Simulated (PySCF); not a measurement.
Gas-phase reaction: SnH2F2 + 3 F → SnF3 + 2 HF

Computed with PySCF and rigid-rotor harmonic-oscillator thermochemistry at 1 bar. † marks an energy on the PBE0/def2-TZVP geometry and frequencies; other levels use their own. MP2 and CCSD(T) freeze the core. Open shells (unrestricted): F (multiplicity 2), SnF3 (multiplicity 2); the rest are closed-shell singlets. Spin-orbit splitting is ignored; it lowers the true energy and changes the entropy of F. Sn: scalar-relativistic def2 core potential, no spin-orbit coupling. SnH2F2, SnF3: computed as isolated molecules; such fragments, hydroxides, amides, oligomers or adducts are transient or little studied in the gas. MP2 isn't extrapolated to the basis-set limit. CCSD(T) isn't extrapolated to the basis-set limit.

| level | ΔH°(298 K), kJ |
|---|---|
| CCSD(T)/def2-TZVPP† | ? |
| M06-2X/def2-TZVP† | -997 |
| MP2/def2-SVP† | -958 |
| PBE/def2-SVP | ? |
| PBE0/def2-QZVP† | -980 |
| PBE0/def2-SVP† | -918 |
| PBE0/def2-TZVP | ? |
| ωB97M-V/def2-TZVP† | ? |

Task: What belongs in the gaps?

Result: 
- CCSD(T)/def2-TZVPP†, ΔH°(298 K), kJ: -956
- PBE/def2-SVP, ΔH°(298 K), kJ: -1007
- PBE0/def2-TZVP, ΔH°(298 K), kJ: -961
- ωB97M-V/def2-TZVP†, ΔH°(298 K), kJ: -972
